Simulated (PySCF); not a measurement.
Gas-phase reaction: ZnF₂ + 2 H = ZnH₂ + F₂

Computed with PySCF and rigid-rotor harmonic-oscillator thermochemistry at 1 bar. † marks an energy on the PBE0/def2-TZVP geometry and frequencies; other levels use their own. CCSD(T) freezes the core. 6-31G* has spherical d functions here. Open shells (unrestricted): H (multiplicity 2); the rest are closed-shell singlets. B3LYP is the form with VWN-RPA correlation. Zn: all electrons, no relativistic terms. ZnH₂: computed as isolated molecules; such fragments, hydroxides, amides, oligomers or adducts are transient or little studied in the gas. CCSD(T) isn't extrapolated to the basis-set limit.

| level | ΔH°(298 K), kJ |
|---|---|
| B3LYP/6-31G* | ? |
| BLYP/def2-TZVP† | ? |
| CCSD(T)/def2-TZVPP† | 209 |
| M06-2X/def2-TZVP† | 245 |
| ωB97M-V/def2-TZVP† | ? |
| ωB97X-V/def2-TZVP† | 211 |

**Question.** Complete the blanks.

**Answer.** 
- B3LYP/6-31G*, ΔH°(298 K), kJ: 238
- BLYP/def2-TZVP†, ΔH°(298 K), kJ: 178
- ωB97M-V/def2-TZVP†, ΔH°(298 K), kJ: 203
